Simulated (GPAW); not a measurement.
## Short convergence ladders for Au (Fm-3m, 1 atom in the cell)

```yaml
crystal:
  lattice:
    - [0.00000, 2.03388, 2.03388]
    - [2.03388, 0.00000, 2.03388]
    - [2.03388, 2.03388, 0.00000]
  atoms:
    - { symbol: Au, position: [0.00000, 0.00000, 0.00000] }
```

Base method: PBEsol, GPAW PAW datasets PBEsol (made by gpaw-setup) (plane waves; GPAW).

Base settings: mode = pw; ecut = 600 eV; xc = PBEsol; kpts = 12 12 12; mesh shift (steps) = 0 0 0; occupations.name = fermi-dirac; occupations.width = 0.1 eV; nbands = -7; convergence.forces = 0.001 eV/Å; symmetry.symmorphic = false.

The count of work is k-points × plane waves × bands × iterations; it is no time. 

**The k-point mesh at a smearing width of 0.3 eV**

In this ladder: occupations.width = 0.3 eV.

```tsv
kpts	free energy less the last step's (meV/atom)	pressure (GPa)	count of work / last
5 5 5	-109.28	3.77	0.0093
6 6 6	48.54	6.41	0.017
7 7 7	-31.50	4.65	0.018
9 9 9	-8.23	5.06	0.033
10 10 10	4.98	5.49	0.063
13 13 13	-0.47	5.24	0.10
15 15 15	-0.03	5.26	0.13
22 22 22	-0.03	5.28	0.41
33 33 33	0.00	5.26	1.0
```

Coarsest kpts that holds the pressure within 1 GPa of the last step, with all finer ones: 7 7 7, at 0.018 of the last step's count of work; the step before is off by 1.2 GPa.

Coarsest kpts that holds the free energy within 2 meV/atom of the last step, with all finer ones: 13 13 13, at 0.10 of the last step's count of work; the step before is off by 5.0 meV/atom.

**The width of Methfessel-Paxton smearing**

In this ladder: kpts = 20 20 20; occupations.name = methfessel-paxton; occupations.order = 1.

Narrow widths need finer meshes than wide ones, so the last steps can hold mesh noise.

```csv
occupations.width,free energy less the last step's (meV/atom)
1 eV,3.19
0.5 eV,0.03
0.3 eV,0.07
0.2 eV,0.14
0.1 eV,0.01
0.05 eV,0.00
```

Widest occupations.width that holds the free energy within 2 meV/atom of the last step, with all finer ones: 0.5 eV; the step before is off by 3.2 meV/atom.

On the base run: the starting cell has typed, rounded lattice constants, without a prior relaxation at this level. Its lattice was rescaled by up to half a per cent. In the base run, with a pressure of about 5 GPa the cell is away from its equilibrium volume at this level.
